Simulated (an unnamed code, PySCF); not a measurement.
Reaction (SMILES): COB(F)F → F[B]F + C[O] (the B-O bond at the site shown breaks; other sites are not compared here)
Each molecule is optimised on its own at B3LYP-D3(BJ)/def2-TZVP (unnamed code), one conformer each, not searched for the lowest. Frequencies are from the unnamed code or PySCF.

Quantity: bond dissociation energy (enthalpy at 298 K, with B3LYP-D3(BJ) rigid-rotor harmonic-oscillator terms), in kcal/mol. Correlated levels leave the core frozen unless marked. Open shells are spin-unrestricted. Spin-orbit coupling is left out. No relativistic terms. Basis-set limits of correlation are two-point, X^-3; Hartree-Fock from the larger set. [CCSD(T)-MP2]/basis is that difference in the basis named.

```
level                        program  bond dissociation energy (kcal/mol)
--------------------  --------------  -----------------------------------
HF/6-31G*                    unnamed                                108.8
RI-HF/cc-pVQZ                unnamed                                106.0
SVWN5/def2-TZVPD             unnamed                                149.1
revPBE-D4/def2-TZVPD  unnamed + dftd4                                126.4
```

**Question.** What does RI-MP2/CBS(cc-pVTZ,cc-pVQZ)+[CCSD(T)-MP2]/cc-pVTZ (unnamed code) give?

**Answer.** 140.4 kcal/mol
